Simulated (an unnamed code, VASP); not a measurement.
# Cross-check of SiTe between VASP and the unnamed code

Wanted: the spread between two codes on one cell, functional and k mesh. The cell is generated by rule, not measured, and may not be a known phase. The cell is taken from a series of runs on this material, whose earlier steps may have relaxed, scaled, displaced or heated it; both programs get it as it stands.

Program: the unnamed code. Level of theory: plane waves, with VASP 6.6.1 beside it; LDA. Results are calculated unless marked as measured.

The structure was built from a prototype and need not be the compound's stable phase.

## 1. The structure

It takes space group C222_1 (No. 20, orthorhombic). The conventional cell has a = 6.378 Å, b = 6.378 Å, c = 6.378 Å, α = 90.00°, β = 90.00°, γ = 90.00°. Si has 4 Te at 2.71 to 2.86 Å nearest. Nearest to Te lie 4 Si at 2.71 to 2.86 Å. Farther neighbours and most contacts between anions are not listed.

## 2. VASP: single point, LDA, pair 1

A single point takes one fixed geometry, so differences don't come from the geometry; what else differs is listed under the comparison.

Lines of VASP's logs that name or quote its potential files are left out.

INCAR reads:

```
SYSTEM = SiTe
PREC = Accurate
ENCUT = 500
EDIFF = 1E-06
NELM = 120
ISMEAR = 1
SIGMA = 0.15
LREAL = .FALSE.
ALGO = Normal
GGA = PW92
NBANDS = 16
LORBIT = 11
LWAVE = .FALSE.
LCHARG = .FALSE.
ISIF = 2
LASPH = .TRUE.
GGA_COMPAT = .FALSE.
KPAR = 2
```

POSCAR reads:

```
SiTe
1.0
    0.0000000000     -3.1888223209     -3.1888223209
    0.0000000000      3.1888223209     -3.1888223209
    6.3776446417      0.0000000000      0.0000000000
Si Te
2 2
Direct
    0.4705730926      0.4705730926      0.5000000000
    0.0294269074      0.0294269074      0.0000000000
    0.9498247366      0.5501752634      0.2500000000
    0.5501752634      0.9498247366      0.7500000000
```

KPOINTS reads:

```
Automatic mesh
0
Gamma
8 8 6
0 0 0
```

PAW data sets: Si and Te (LDA family, release 64).

Run with:

```console
$ mpirun -np 2 vasp_std
```

The program printed:

```text
[banner, memory and clock lines left out]
running    2 mpi-ranks, on    1 nodes
 distrk:  each k-point on    1 cores,    2 groups
 distr:  one band on    1 cores,    1 groups

 POSCAR found type information on POSCAR SiTe
 POSCAR found :  2 types and       4 ions
|                                                                             |
|               ----> ADVICE to this user running VASP <----                  |
|                                                                             |
|     You enforced a specific xc type in the INCAR file but a different       |
|     [... a line on the potential file left out ...]
|     I HOPE YOU KNOW WHAT YOU ARE DOING!                                     |
|                                                                             |

 LDA part: xc-table for (Slater(with rela. corr.)+PW92), standard interpolation
 POSCAR, INCAR and KPOINTS ok, starting setup
 FFT: planning ... GRIDC
 FFT: planning ... GRID_SOFT
 FFT: planning ... GRID
 WAVECAR not read
 entering main loop
       N       E                     dE             d eps       ncg     rms          rms(c)
DAV:   1     0.641396919348E+02    0.64140E+02   -0.70301E+03  2688   0.942E+02
DAV:   2    -0.123023304886E+02   -0.76442E+02   -0.74118E+02  3664   0.138E+02
DAV:   3    -0.171141986927E+02   -0.48119E+01   -0.47562E+01  3712   0.373E+01
DAV:   4    -0.172121309828E+02   -0.97932E-01   -0.97922E-01  3872   0.603E+00
DAV:   5    -0.172126589555E+02   -0.52797E-03   -0.52797E-03  3632   0.463E-01    0.116E+01
DAV:   6    -0.171530144243E+02    0.59645E-01   -0.32464E-02  3112   0.765E-01    0.704E+00
DAV:   7    -0.171242032913E+02    0.28811E-01   -0.62465E-02  3152   0.109E+00    0.144E-01
DAV:   8    -0.171239959378E+02    0.20735E-03   -0.22432E-03  2888   0.266E-01    0.773E-02
DAV:   9    -0.171239927648E+02    0.31730E-05   -0.14793E-04  3840   0.638E-02    0.487E-02
DAV:  10    -0.171239961514E+02   -0.33865E-05   -0.57346E-06  3288   0.134E-02    0.227E-02
DAV:  11    -0.171239968835E+02   -0.73214E-06   -0.90165E-07  1552   0.533E-03
   1 F= -.17123997E+02 E0= -.17124311E+02  d E =0.941788E-03
```

OUTCAR, selected parts (step 2):

```text
ion  position               nearest neighbor table
   1  0.471  0.471  0.500-   3 2.71   4 2.71   4 2.86   3 2.86
   2  0.029  0.029  0.000-   3 2.71   4 2.71   4 2.86   3 2.86
   3  0.950  0.550  0.250-   1 2.71   2 2.71   1 2.86   2 2.86
   4  0.550  0.950  0.750-   1 2.71   2 2.71   1 2.86   2 2.86

  LATTYP: Found a simple tetragonal cell.
 ALAT       =     4.5096757742
 C/A-ratio  =     1.4142135624

 Subroutine GETGRP returns: Found  4 space group operations
 (whereof  2 operations were pure point group operations)

The static configuration has the point symmetry C_2 .
 The point group associated with its full space group is D_2 .

 Found     84 irreducible k-points:

   k-points           NKPTS =     84   k-points in BZ     NKDIM =     84   number of bands    NBANDS=     16

   dimension x,y,z NGX =    36 NGY =   36 NGZ =   48
   dimension x,y,z NGXF=    72 NGYF=   72 NGZF=   96

   ENCUT  =  500.0 eV  36.75 Ry    6.06 a.u.   8.22  8.22 11.63*2*pi/ulx,y,z

   NELECT =      20.0000    total number of electrons

 k-points in reciprocal lattice and weights: Automatic mesh
   0.00000000  0.00000000  0.00000000       0.003
   0.12500000  0.00000000  0.00000000       0.010
   0.25000000  0.00000000  0.00000000       0.010
   0.37500000  0.00000000  0.00000000       0.010
   0.50000000  0.00000000  0.00000000       0.005
   0.12500000  0.12500000  0.00000000       0.005
  -0.12500000  0.12500000  0.00000000       0.005
   0.25000000  0.12500000  0.00000000       0.010
  -0.12500000  0.25000000  0.00000000       0.010
[...]
0.50000000  0.37500000  0.50000000       0.010
   0.50000000  0.50000000  0.50000000       0.003

 average (electrostatic) potential at core
       1 -87.2920       2 -87.2920       3 -91.1541       4 -91.1541

 E-fermi :   4.5374

 k-point     1 :       0.0000    0.0000    0.0000
  band No.  band energies     occupation
    ...
      7       2.0489      2.00000
      8       2.1954      2.00000
      9       2.3145      2.00000
     10       3.4645      2.00000
     11       4.1713      2.00301
     12       5.1680     -0.00000
     13       5.1685     -0.00000
     14       5.4930     -0.00000
     15       7.9272      0.00000
     16       9.0741      0.00000

 k-point     2 :       0.1250    0.0000    0.0000
  band No.  band energies     occupation
    ...
      7       1.9953      2.00000
      8       2.0955      2.00000
      9       2.5681      2.00000
     10       3.7167      2.00000
     11       4.5562      0.78993
     12       5.2350     -0.00000
     13       5.5011     -0.00000
     14       5.6302     -0.00000
     15       7.9642      0.00000
     16       8.7302      0.00000

 k-point     3 :       0.2500    0.0000    0.0000
  band No.  band energies     occupation
    ...
      6       0.7429      2.00000
      7       1.3966      2.00000
      8       1.9863      2.00000
      9       3.1035      2.00000
     10       3.9053      2.00000
     11       5.3218     -0.00000
     12       5.4740     -0.00000
     13       6.1728     -0.00000
     14       6.4438     -0.00000
     15       7.6862      0.00000
    ...

  Total        0.0326592      0.0403343     -0.9103886      0.0000000      0.0000000      0.0000000
  in kB        0.4034267      0.4982349    -11.2456988      0.0000000      0.0000000      0.0000000
  external PRESSURE =      -3.4480124 kB  Pullay stress =       0.0000000 kB

  energy-cutoff  :      500.00
  volume of cell :      129.70
      direct lattice vectors                 reciprocal lattice vectors
     0.000000000 -3.188822321 -3.188822321     0.000000000 -0.156797698 -0.156797698
     0.000000000  3.188822321 -3.188822321     0.000000000  0.156797698 -0.156797698
     6.377644642  0.000000000  0.000000000     0.156797698  0.000000000  0.000000000

 POSITION                                       TOTAL-FORCE (eV/Angst)
 -----------------------------------------------------------------------------------
      3.18882      0.00000     -3.00115         0.000000      0.000000      0.011644
      0.00000      0.00000     -0.18767         0.000000      0.000000     -0.011644
      1.59441     -1.27441     -4.78323        -0.000000      0.147567      0.000000
      4.78323      1.27441     -4.78323         0.000000     -0.147567      0.000000
 -----------------------------------------------------------------------------------
    total drift:                               -0.000000     -0.000000     -0.000000

  FREE ENERGIE OF THE ION-ELECTRON SYSTEM (eV)
  ---------------------------------------------------
  free  energy   TOTEN  =       -17.1239968835 eV

  energy  without entropy=      -17.1249386718  energy(sigma->0) =      -17.12431081

 total charge
# of ion       s       p       d       tot
------------------------------------------
    1        0.967   0.591   0.000   1.558
    2        0.967   0.591   0.000   1.558
    3        1.414   1.921   0.047   3.381
    4        1.414   1.921   0.047   3.381
--------------------------------------------------
tot          4.762   5.023   0.093   9.879

[... 3 further parts left out ...]
```

The run ends at a pressure of -0.34 GPa, with forces up to 0.15 eV/Å.

## 3. The unnamed code: single point, LDA, pair 1

Unnamed-code runs on norm-conserving files, of PseudoDojo where its log says so.

The same cell, functional (in two slightly different forms), mesh and smearing now go to the unnamed code, which takes its cutoff from its data sets.

input.yaml reads:

```yaml
crystal:
  lattice:
    - [0.0, -3.1888223209, -3.1888223209]
    - [0.0, 3.1888223209, -3.1888223209]
    - [6.3776446417, 0.0, 0.0]
  atoms:
    - { symbol: Si, position: [0.4705730926, 0.4705730926, 0.5] }
    - { symbol: Si, position: [0.0294269074, 0.0294269074, 0.0] }
    - { symbol: Te, position: [-0.0501752634, 0.5501752634, 0.25] }
    - { symbol: Te, position: [0.5501752634, -0.0501752634, 0.75] }
kpoints:
  mp_grid: { grid: [8, 8, 6] }
hamiltonian:
  xc: lda
  pseudopotentials: { kind: nc }
scf:
  occupations: { method: methfessel_paxton, width: 0.15 }
output:
  forces: true
  stress: true
  eigenvalues: true
  write_density: true
  write_potential: true
  elf: true
  volumetric_format: npy
```

Run with:

```console
$ dft run input.yaml --threads 4 --pin off --max-ram 7168MiB --backend cpu --events-out ev --progress --plain --runs-dir out
```

The program printed:

```text
Engine: dft, aarch64-unknown-linux-gnu
Pseudopotentials: kind: nc
Pseudopotential: Si, nc, valence charge 4, recommended cutoff 435.38218 eV (normal), Si.nc.paw (PseudoDojo's, or run here from an input of PseudoDojo's: the run reads no file of this project's for it)
Pseudopotential: Te, nc, valence charge 16, recommended cutoff 1120 eV (normal), Te.nc.paw (PseudoDojo's, or run here from an input of PseudoDojo's: the run reads no file of this project's for it)
Functional definition: SPW92
  exchange = slater_x
  correlation = pw_c
Crystal: 4 atoms, lattice volume = 129.703 Å³
Basis set: ecut = 1120 eV, 11091 PW (Γ)
Bands: 24, of which v1, the nominal top of the filled ones, is band 20 counted from 1 (19 counted from 0)
Symmetry: 4 space group operations
Space group: C2221 (ITA 20), of the structure as read, at distance tolerance 5.1e-5 Å
k-points: 84 of 384 (time reversal used)
Non-local potential: Si, projectors of the file, l = 0: 2, l = 1: 2, l = 2: 2
Non-local potential: Te, projectors of the file, l = 0: 3, l = 1: 2, l = 2: 2, l = 3: 2
Initial density: superposition of atomic densities (chi_scale 0.1, normalization cell, long waves kept (reshape's long-wave potential 0.00 eV rms))
Initial wavefunctions: pseudopotential atomic-orbital guess
Functional: x = slater, c = lda
SCF iter   1: F=—  HF=-5920.148514 eV  |F-HF|=—  |Δ(HF+E_count)|=         —  Δρ=1.59e-2  dr2=3.47e-1  ethr=3.10e-3  ⟨swp⟩=6.4  Hψ=9479  notcnv=0
preconditioner: auto → Kerker (q_TF=auto, 2.243 Å⁻¹)  [metal: Δε(μ)=0.026 eV  Ē_g=7.184 eV  σ=0.150 eV  W_gap=0.15  n_scr=28 (ndim 8)  ℏωp=14.6 eV  f_vac=0.004  D(μ)=1.76/eV (n_scr^D=6)]
SCF iter   2: F=—  HF=-5920.090709 eV  |F-HF|=—  |Δ(HF+E_count)|=   5.78e-2  S|Δr|=    0.00e0  Δρ=9.86e-3  dr2=1.37e-1  ethr=8.67e-4  ⟨swp⟩=1.5  Hψ=2796  notcnv=0
SCF iter   3: F=—  HF=-5920.051709 eV  |F-HF|=—  |Δ(HF+E_count)|=   3.90e-2  S|Δr|=    0.00e0  Δρ=1.39e-3  dr2=5.73e-3  ethr=3.43e-4  ⟨swp⟩=2.5  Hψ=2829  notcnv=0
SCF iter   4: F=—  HF=-5920.051212 eV  |F-HF|=—  |Δ(HF+E_count)|=   4.97e-4  S|Δr|=    0.00e0  Δρ=5.17e-4  dr2=7.61e-4  ethr=1.43e-5  ⟨swp⟩=2.3  Hψ=2686  notcnv=0
SCF iter   5: F=—  HF=-5920.051274 eV  |F-HF|=—  |Δ(HF+E_count)|=   6.13e-5  S|Δr|=    0.00e0  Δρ=2.24e-4  dr2=5.13e-5  ethr=1.90e-6  ⟨swp⟩=2.9  Hψ=3680  notcnv=0
SCF iter   6: F=—  HF=-5920.051038 eV  |F-HF|=—  |Δ(HF+E_count)|=   2.36e-4  S|Δr|=    0.00e0  Δρ=6.68e-5  dr2=4.46e-6  ethr=1.28e-7  ⟨swp⟩=2.3  Hψ=3619  notcnv=0
SCF iter   7: F=—  HF=-5920.051040 eV  |F-HF|=—  |Δ(HF+E_count)|=   1.95e-6  S|Δr|=    0.00e0  Δρ=1.29e-5  dr2=2.36e-7  ethr=1.12e-8  ⟨swp⟩=2.1  Hψ=3698  notcnv=0
SCF iter   8: F=-5920.051040 eV  HF=-5920.051040 eV  |F-HF|=3.57e-9  |Δ(HF+E_count)|=   1.02e-7  S|Δr|=    0.00e0  Δρ=4.52e-6  dr2=3.43e-8  ethr=2.50e-10  ⟨swp⟩=11.7  Hψ=16198  notcnv=0
SCF 1 converged in 8 iterations: F = -5920.051040 eV  dr2 = 3.43e-8
SCF converged after 8 iterations
Stability not checked: this state was not tested for a lower state beside it, because cold or Methfessel-Paxton smearing, or corrected tetrahedra, fill the levels in a way that the test cannot read (fill_not_monotonic; see scf.lower_state_search)
Free energy (F): -5920.051040 eV
Harris-Foulkes:  -5920.051040 eV  (|F-HF|=3.57e-9)
Internal energy: -5920.052016 eV  (E = F + TS)
E sigma→0 (E₀):  -5920.051284 eV
Entropy (-TS):   0.000976 eV (0.244 meV/atom)
Fermi energy:    6.152159 eV
--- Per-component energies (eV) ---
  E_band       = -608.531701
  E_kinetic    = 3165.064875
  E_local      = -4879.524090  (includes V_loc(G=0)·N_el)
  E_nonlocal   = -1533.760470
  E_hartree    = 1769.783706
  E_xc         = -1396.354010
  E_vxc        = -899.884099  (∫ρ·V_xc dr)
  E_ewald      = -3045.262026
  E_smearing   = 0.000976  (= −TS)
  E_closure    = 0.000000  (closes the sum)
  Σ components = -5920.051040   (vs F -5920.051040, Δ=0.00e0)
--- Forces (eV/Å), atoms counted from 1 ---
  atom   1  Si    -0.00000000     0.00000000     0.00280812
  atom   2  Si    -0.00000000     0.00000000    -0.00280812
  atom   3  Te     0.00000000     0.14497380    -0.00000000
  atom   4  Te     0.00000000    -0.14497380    -0.00000000
  max |Σ_I F_I| component: 1.67e-16 eV/Å
--- Stress (GPa, compression-positive) ---
       -0.069392       0.000000      -0.000000
        0.000000      -0.062067      -0.000000
       -0.000000      -0.000000      -1.237634
  P = ⅓ Tr σ = -0.4564 GPa (-4.564 kbar)
--- Band table (eV; the first three rows and the last of 84) ---
  k-point 0: bands = [... 16 lower, 3.6661, 3.8123, 3.9311, 5.0835, 5.7890, 6.7943, 6.7952, 7.1193]
  k-point 1: bands = [... 16 lower, 3.5133, 3.6041, 4.4307, 5.1712, 5.8265, 6.6107, 7.0272, 7.4489]
  k-point 2: bands = [... 16 lower, 3.1565, 3.1805, 5.1608, 5.3289, 5.9779, 6.2836, 7.6987, 8.0971]
  k-point 83: bands = [... 16 lower, 1.8594, 1.8594, 6.5574, 6.5574, 7.6068, 7.6068, 8.5878, 8.5878]
```

Elapsed: 33 s, on 4 threads of Arm Neoverse V1, shared host.

The column dr2 measures how far the density is from self-consistency, as an energy; F and HF (Harris–Foulkes) agree once it is small.

The run ends at a pressure of -0.46 GPa, with forces up to 0.14 eV/Å.

## 4. Comparison

Known differences besides the potentials themselves: the data sets hold 40 valence electrons in the unnamed code (on norm-conserving files, of PseudoDojo where its log says so) and 20 in VASP; the cutoff is 1120 eV in the unnamed code and 500 eV in VASP; VASP's log shows a relativistic correction to its local exchange, the unnamed code's none. Total energies have different zeros and are not compared.

Both answers:

```tsv
quantity	unnamed code	VASP	difference
pressure (GPa)	-0.46	-0.34	-0.11
```

Forces (eV/Å; atoms numbered as in POSCAR):

```tsv
atom	unnamed code x, y, z	VASP x, y, z
Si1	0.000, 0.000, 0.003	0.000, 0.000, 0.012
Si2	0.000, 0.000, -0.003	0.000, 0.000, -0.012
Te3	0.000, 0.145, 0.000	0.000, 0.148, 0.000
Te4	0.000, -0.145, 0.000	0.000, -0.148, 0.000
```

The forces differ by 3.8 meV/Å r.m.s., which is 6.2 % of the r.m.s. force of 0.060 eV/Å (both taken over all components).

## 5. VASP: single point, LDA, pair 2

With cell and atoms fixed, the geometry can't cause a difference; cores, projectors, grids and the points listed under the comparison can.

INCAR is that of step 2.

POSCAR reads:

```
SiTe
1.0
    0.0000000000     -3.1888223209     -3.1888223209
    0.0000000000      3.1888223209     -3.1888223209
    6.3776446417      0.0000000000      0.0000000000
Si Te
2 2
Direct
    0.4448245487      0.4448245487      0.5000000000
    0.0551754513      0.0551754513      0.0000000000
    0.9059213811      0.5940786189      0.2500000000
    0.5940786189      0.9059213811      0.7500000000
```

KPOINTS is that of step 2.

Run with:

```console
$ mpirun -np 2 vasp_std
```

The program printed:

```text
[banner, memory and clock lines left out]
running    2 mpi-ranks, on    1 nodes
[...]
[... a notice as in an earlier step ...]

 LDA part: xc-table for (Slater(with rela. corr.)+PW92), standard interpolation
 POSCAR, INCAR and KPOINTS ok, starting setup
[...]
entering main loop
       N       E                     dE             d eps       ncg     rms          rms(c)
DAV:   1     0.634506207373E+02    0.63451E+02   -0.69762E+03  2688   0.944E+02
DAV:   2    -0.123394250387E+02   -0.75790E+02   -0.73331E+02  3656   0.137E+02
DAV:   3    -0.171014306134E+02   -0.47620E+01   -0.47023E+01  3672   0.371E+01
DAV:   4    -0.171976881736E+02   -0.96258E-01   -0.96243E-01  3896   0.595E+00
[...]
DAV:  10    -0.171163912200E+02   -0.27981E-05   -0.24434E-05  3792   0.274E-02    0.294E-02
DAV:  11    -0.171163934187E+02   -0.21987E-05   -0.35024E-06  2800   0.101E-02    0.710E-03
DAV:  12    -0.171163931277E+02    0.29091E-06   -0.88693E-07  1488   0.490E-03
   1 F= -.17116393E+02 E0= -.17116770E+02  d E =0.112913E-02
```

From OUTCAR (step 5):

```text
  Total       -0.6422421     -1.4678336     -3.0720671      0.0000000      0.0000000      0.0000000
  in kB       -7.9333830    -18.1316140    -37.9481251      0.0000000      0.0000000      0.0000000
  external PRESSURE =     -21.3377074 kB  Pullay stress =       0.0000000 kB

 POSITION                                       TOTAL-FORCE (eV/Angst)
 -----------------------------------------------------------------------------------
      3.18882      0.00000     -2.83693         0.000000      0.000000     -0.028629
      0.00000      0.00000     -0.35189         0.000000      0.000000      0.028629
      1.59441     -0.99441     -4.78323         0.000000     -0.244682     -0.000000
      4.78323      0.99441     -4.78323         0.000000      0.244682     -0.000000
 -----------------------------------------------------------------------------------
    total drift:                                0.000000      0.000000      0.000000

  FREE ENERGIE OF THE ION-ELECTRON SYSTEM (eV)
  ---------------------------------------------------
  free  energy   TOTEN  =       -17.1163931277 eV

  energy  without entropy=      -17.1175222542  energy(sigma->0) =      -17.11676950

[... 2 parts as in an earlier step ...]

[... 1 further part left out ...]
[key lines of the parts left out:]
E-fermi :   4.3766
```

The run ends at a pressure of -2.13 GPa, with forces up to 0.24 eV/Å.

## 6. The unnamed code: single point, LDA, pair 2

The same cell, functional (in two slightly different forms), mesh and smearing now go to the unnamed code, which takes its cutoff from its data sets.

The cell is taken from a series of runs on this material, whose earlier steps may have relaxed, scaled, displaced or heated it; both programs get it as it stands.

input.yaml, the sections that differ from step 3:

```yaml
crystal:
  lattice:
    - [0.0, -3.1888223209, -3.1888223209]
    - [0.0, 3.1888223209, -3.1888223209]
    - [6.3776446417, 0.0, 0.0]
  atoms:
    - { symbol: Si, position: [0.4448245487, 0.4448245487, 0.5] }
    - { symbol: Si, position: [0.0551754513, 0.0551754513, 0.0] }
    - { symbol: Te, position: [-0.0940786189, 0.5940786189, 0.25] }
    - { symbol: Te, position: [0.5940786189, -0.0940786189, 0.75] }
output:
  forces: true
  stress: true
  eigenvalues: true
# kpoints, hamiltonian, scf: as in step 3
```

Run with:

```console
$ dft run input.yaml --threads 4 --pin off --max-ram 7168MiB --backend cpu --events-out ev --progress --plain --runs-dir out
```

The program printed:

```text
[...]
Crystal: 4 atoms, lattice volume = 129.703 Å³
Basis set: ecut = 1120 eV, 11091 PW (Γ)
Bands: 24, of which v1, the nominal top of the filled ones, is band 20 counted from 1 (19 counted from 0)
Symmetry: 4 space group operations
[...]
k-points: 84 of 384 (time reversal used)
[...]
P = ⅓ Tr σ = -2.2284 GPa (-22.284 kbar)
--- Band table (eV; the first three rows and the last of 84) ---
  k-point 0: bands = [... 16 lower, 3.5201, 3.9345, 4.4069, 4.6994, 5.7815, 6.8385, 6.8505, 7.7756]
  k-point 1: bands = [... 16 lower, 3.4455, 3.6830, 4.8202, 4.8217, 5.9320, 6.6145, 6.9084, 8.0751]
  k-point 2: bands = [... 16 lower, 3.1722, 3.2911, 5.1636, 5.3928, 5.9729, 6.2433, 7.4862, 8.5449]
  k-point 83: bands = [... 16 lower, 2.0427, 2.0427, 5.9906, 5.9906, 7.5039, 7.5039, 8.5431, 8.5431]
[key lines of the parts left out:]
SCF converged after 8 iterations
Free energy (F): -5920.037694 eV
Fermi energy:    5.993850 eV
```

The job ended after 23 s (4 threads of Arm Neoverse V1, shared host).

The run ends at a pressure of -2.23 GPa, with forces up to 0.25 eV/Å.

[end of part 1 of 2]

[Lines on the potential files, build, host, timing and source positions are cut from VASP's logs without a mark.]

[Logs are printed without paths, hosts, clocks, repeated set-up lines and the standing remarks that a program may print on its own settings, such as how far it seeks lower states.]

[Hosts, paths, dates, database ids (printed as entryN), source tags and the programs' standing remarks are cut or masked in the printed files.]

[VASP runs that did not converge can be left out without a line of their own.]
